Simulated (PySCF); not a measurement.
Gas-phase reaction: BF3 + 2 BH3 = 3 BH2F

Method: PySCF energies plus ideal-gas RRHO corrections (1 bar). † marks an energy on the PBE0/def2-TZVP geometry and frequencies; other levels use their own. MP2 freezes the core. 6-31G* has spherical d functions here. All species are closed-shell singlets. BH2F: computed as isolated molecules; such fragments, hydroxides, amides, oligomers or adducts are transient or little studied in the gas. MP2 isn't extrapolated to the basis-set limit; its ΔH°(298 K) is 6.1 kJ in def2-SVP and 7.2 kJ in def2-TZVPP. The harmonic model lacks anharmonicity and excited electronic states, which grow with temperature; levels with a mode under 35 cm⁻¹ are left out.

```tsv
level	ΔE electronic, kJ	ΔH°(298 K), kJ	ΔS°(298 K), J/K	ΔG°(1800 K), kJ
HF/6-31G*	26	33	37	-22
HF/def2-TZVP†	16	22	36	-33
M06-2X/def2-TZVP†	4	10	36	-45
MP2/def2-TZVPP†	1	7	36	-48
PBE/def2-TZVP†	-12	-6	36	-61
ωB97X-V/def2-TZVP†	-2	4	36	-51
```
ΔH° is lowest at PBE/def2-TZVP† and highest at HF/6-31G*. No reference value is set beside these.
